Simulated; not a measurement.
System: interstitial Li in Mg2B2O5 (P-1) (charge state +1). Method: PBE, PAW (plane waves to 420 eV).

Cell of 108 host sites held at the relaxed PBE lattice; the Γ point alone; Fermi-Dirac width 0.01 eV, spin-restricted; finite-size errors left in. Static, classical nuclei. The charge state is imposed; whether it is stable for some Fermi level was not computed. Sites that were not tried may lie lower. The start lies 0.39 eV above the lowest site run (PBE).

One image of a converged migration path:

```
CELL_PARAMETERS angstrom
      9.48994     0.02264    -0.04268
     -0.43080    12.42202    -0.04328
     -0.07384    -2.32848     9.01699
ATOMIC_POSITIONS crystal
  Mg 0.08415 0.10777 0.85800
  Mg 0.07739 0.60640 0.85603
  Mg 0.41347 0.08454 0.83283
  Mg 0.41213 0.60559 0.85719
  Mg 0.75284 0.10236 0.85150
  Mg 0.74501 0.60511 0.85510
  Mg 0.24790 0.40098 0.14855
  Mg 0.25592 0.89509 0.14385
  Mg 0.59244 0.41390 0.15741
  Mg 0.58918 0.89499 0.14213
  Mg 0.91903 0.39318 0.14073
  Mg 0.92363 0.89422 0.14278
  Mg 0.24473 0.18604 0.60139
  Mg 0.24388 0.68502 0.60056
  Mg 0.58082 0.18633 0.60204
  Mg 0.57909 0.68586 0.60317
  Mg 0.91368 0.18668 0.60197
  Mg 0.91329 0.68744 0.60470
  Mg 0.08681 0.31439 0.39773
  Mg 0.08726 0.81316 0.39447
  Mg 0.42059 0.31541 0.39780
  Mg 0.42196 0.81453 0.39574
  Mg 0.75631 0.31530 0.39808
  Mg 0.75706 0.81532 0.39841
  B  0.27182 0.16083 0.14309
  B  0.26615 0.65969 0.14317
  B  0.60246 0.15327 0.13956
  B  0.60323 0.66370 0.14413
  B  0.93447 0.16021 0.14384
  B  0.93206 0.65876 0.14324
  B  0.06702 0.34050 0.85529
  B  0.06896 0.84212 0.85574
  B  0.40057 0.34726 0.85754
  B  0.39755 0.83677 0.85494
  B  0.72998 0.33978 0.85695
  B  0.73479 0.84124 0.85585
  B  0.27767 0.44029 0.66554
  B  0.27448 0.93502 0.66407
  B  0.61320 0.43915 0.66771
  B  0.61473 0.93798 0.66647
  B  0.94616 0.44014 0.66980
  B  0.94906 0.94123 0.66902
  B  0.05471 0.06054 0.32974
  B  0.05180 0.55977 0.33007
  B  0.38714 0.06146 0.33163
  B  0.38724 0.56237 0.33196
  B  0.72364 0.06061 0.33309
  B  0.72559 0.56497 0.33480
  O  0.08979 0.45268 0.31727
  O  0.09163 0.95384 0.31761
  O  0.42678 0.45554 0.31908
  O  0.42409 0.95493 0.31881
  O  0.75506 0.45600 0.32222
  O  0.76097 0.95472 0.32146
  O  0.24554 0.04414 0.67628
  O  0.23888 0.54592 0.67753
  O  0.57454 0.04455 0.67779
  O  0.57715 0.54587 0.67982
  O  0.91110 0.04812 0.68162
  O  0.90907 0.54680 0.68191
  O  0.07909 0.15244 0.44560
  O  0.07723 0.65124 0.44528
  O  0.41209 0.15349 0.44765
  O  0.41321 0.65352 0.44685
  O  0.74563 0.15374 0.44714
  O  0.74877 0.65528 0.45073
  O  0.25504 0.34723 0.55132
  O  0.25203 0.84489 0.54803
  O  0.58879 0.34731 0.55083
  O  0.58807 0.84662 0.55213
  O  0.92190 0.34836 0.55362
  O  0.92350 0.84952 0.55400
  O  0.31109 0.07079 0.20063
  O  0.30808 0.57039 0.20348
  O  0.64662 0.06899 0.20233
  O  0.65292 0.57622 0.20327
  O  0.97879 0.07015 0.19958
  O  0.97382 0.56795 0.20058
  O  0.02224 0.43046 0.79972
  O  0.02785 0.93309 0.79834
  O  0.35655 0.43208 0.79488
  O  0.34743 0.92422 0.79573
  O  0.68763 0.42941 0.79877
  O  0.69304 0.93079 0.79555
  O  0.08683 0.36066 0.00378
  O  0.09013 0.86378 0.00383
  O  0.42294 0.37765 0.00854
  O  0.42204 0.86208 0.00272
  O  0.74545 0.36049 0.00642
  O  0.75607 0.86537 0.00419
  O  0.26525 0.14349 0.99247
  O  0.24493 0.63556 0.99481
  O  0.57919 0.12544 0.98893
  O  0.57910 0.63864 0.99631
  O  0.91651 0.14000 0.99511
  O  0.91111 0.63734 0.99519
  O  0.25324 0.26318 0.23868
  O  0.25303 0.76236 0.23940
  O  0.57781 0.25951 0.22444
  O  0.58664 0.76523 0.24153
  O  0.91613 0.26202 0.24171
  O  0.91910 0.76136 0.24078
  O  0.08467 0.23856 0.75743
  O  0.08149 0.73948 0.75830
  O  0.41913 0.24047 0.77256
  O  0.41394 0.73526 0.75757
  O  0.74788 0.23771 0.75979
  O  0.74771 0.73853 0.75974
  Li 0.46955 0.24404 0.01868
```
Cell charge +1.

Which atoms (counted from 1) feel the largest forces?


```
atom  element     Fx     Fy  Fz (eV/Å)
----  -------  -----  -----  ---------
109        Li  -0.40  -0.17       0.23
89          O   0.08   0.03      -0.02
3          Mg   0.07   0.00      -0.05
9          Mg   0.04  -0.01      -0.06
91          O   0.05   0.03       0.02
```
